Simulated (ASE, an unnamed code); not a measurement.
One thermal frame of Rb, cell Rb36, first heated far above this temperature, then brought to it [in the CHGNet run: it was liquid; mean temperature 361 K (target 340 K); density 1.39 g/cm³, volume +13 % from the start crystal's], 340 K, computed in the unnamed code (plane waves, PAW) at several levels on the same positions and k-sampling (one point, (1/4, 1/4, 1/4)); no spin polarisation or spin-orbit coupling.

The frame comes from MD with CHGNet (ASE). The base level is PBE (cutoff 420 eV), whose static pressure on this k-sampling is 0.2 GPa. On the run's last frame a denser k-mesh moved the forces by 0.004 eV/Å rms, the static pressure by 0.00 GPa and the free energy by -4 meV/atom, which is about how far such values are converged. That check is the base level's. Differences between levels on one k-sampling err less than the absolute values. Cutoffs of the other levels: 500 eV for r2SCAN, the files' default (420 eV for most) otherwise. Volume per atom 102.05 Å³.

```tsv
level	static pressure less the base's (GPa)	rms force change from the base (eV/Å)	cost
PBE	0	0	(base)
r2SCAN	+0.1	0.01	around 6 core-minutes (rough)
PBEsol	-0.1	0.01	roughly 70 core-seconds
LDA	-0.4	0.03	very roughly 70 core-seconds
```

The unnamed code is a quantum-chemistry and plane-wave program.
